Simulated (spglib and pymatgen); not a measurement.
Simulated powder pattern, Cu Kα1, λ = 1.54056 Å (kinematic, ideal powder, no thermal factors, no anomalous dispersion; the 14 strongest lines at most, above 1 %, up to 2θ = 90°):

```csv
2θ (°),I/Imax (%)
29.58,26
31.22,12
32.47,37
33.37,100
35.33,26
38.78,23
38.96,30
40.44,26
41.28,14
47.96,25
54.55,20
59.12,14
60.80,14
61.01,15
```

Task: Pick the candidate that matches the pattern.
A. Nd3FeO6, Cmc2₁ (No. 36), a = 9.2049 Å, b = 11.5396 Å, c = 5.6203 Å, α = β = γ = 90.00°
B. K3(CuO2)2, Cmcm (No. 63), a = 6.0966 Å, b = 8.9520 Å, c = 10.8596 Å, α = β = γ = 90.00°
C. Nd2Cu2O5, Pbam (No. 55), a = 5.7247 Å, b = 10.1523 Å, c = 3.7903 Å, α = β = γ = 90.00°
D. NdCoO3, Pnma (No. 62), a = 5.3602 Å, b = 7.5732 Å, c = 5.3544 Å, α = β = γ = 90.00°

Result: C, Nd2Cu2O5, Pbam (No. 55), a = 5.7247 Å, b = 10.1523 Å, c = 3.7903 Å, α = β = γ = 90.00°

Other candidates: NdCoO3, DFT-relaxed, Materials Project mp-22599; K3(CuO2)2, DFT-relaxed, Materials Project mp-1188268; Nd3FeO6, DFT-relaxed, Materials Project mp-1186277.

Coordinates from mp-21025 of the Materials Project (computed, not measured). By spglib and pymatgen, symprec 0.01 Å.
